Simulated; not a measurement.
In doubt: masses and optical values from hybrid runs of this build are listed as unsure (in some of the runs), which bears on the screening that GW takes from such a start.

The crystal is TiO2 (Anatase).

It takes space group I4_1/amd (No. 141, tetragonal). Conventional cell: a = 3.784 Å, b = 3.784 Å, c = 9.515 Å, α = 90.00°, β = 90.00°, γ = 90.00°. Nearest to Ti lie 6 O at 1.93 to 1.98 Å. Nearest to O lie 3 Ti at 1.93 to 1.98 Å. Farther neighbours and most contacts between anions are not listed.

```xyz
6
Lattice="-1.8921 1.8921 4.7573 1.8921 -1.8921 4.7573 1.8921 1.8921 -4.7573" Properties=species:S:1:pos:R:3 pbc="T T T"
Ti    0.0000    0.0000    0.0000
Ti    0.0000    1.8921    2.3786
O     0.0000    0.0000    1.9800
O     0.0000    1.8921    4.3586
O     0.0000    1.8921    0.3987
O     0.0000    0.0000    7.5346
```

The cell and positions come from the Crystallography Open Database and are kept as given unless a step says otherwise. PAW set soft_2, made with PBE.

Gaps computed with an electronic-structure code without a self-energy: HSE06 3.61 eV, r2SCAN 2.50 eV and PBE0 4.36 eV.

Q: Estimate the G0W0@HSE06 gap with 6×6×6 mesh, 437 empty bands, screening to 200 eV, default PAW files.

About 4.00 eV: on its mesh the run moves the gap from 3.66 eV by +0.38 eV, and the mesh misses the edges by 0.05 eV. Among the scalar-relativistic levels given, PBE0 is nearest (+0.36 eV). Bands and cutoff are finite, so the gap is not at the basis limit. The miss can reach some tenths of an eV and take either sign; the mesh is an error of its own.

Measured cost of this study's runs, whether or not they are used above (TiO2, 6 atoms), all on 1 × NVIDIA H100 80GB HBM3 (shared by up to 3 runs) with 3 threads of AMD EPYC 7R13 (Zen 3), shared host:

| run | level | k-mesh | cutoff | empty bands | screening cutoff | frequencies | wall time |
| --- | --- | --- | --- | --- | --- | --- | --- |
| SCF and bands | HSE06 | 6×6×6 | 420 eV | – | – | – | 47 s |
| SCF and bands | r2SCAN | 8×8×8 | 500 eV | – | – | – | 3.3 s |
| G0W0 | HSE06 | 6×6×6 | 420 eV | 437 | 200 eV | contour deformation | 2.6 min |
| SCF and bands | PBE0 | 6×6×6 | 420 eV | – | – | – | 71 s |

[Paths, hosts, dates, memory and timing lines, banners, echoed tables and standing remarks are left out of the program output.]

[Logs are printed without paths, hosts, clocks, repeated set-up lines and the standing remarks that a program may print on its own settings, such as how far it seeks lower states.]

[Runs of the session that timed out or met a known fault of the program may be left out.]

[Cells called generated may have been cut or substituted from an entry of the Crystallography Open Database or the Materials Project.]

[Hosts, paths, dates, database ids (printed as entryN), source tags and the programs' standing remarks are cut or masked in the printed files.]
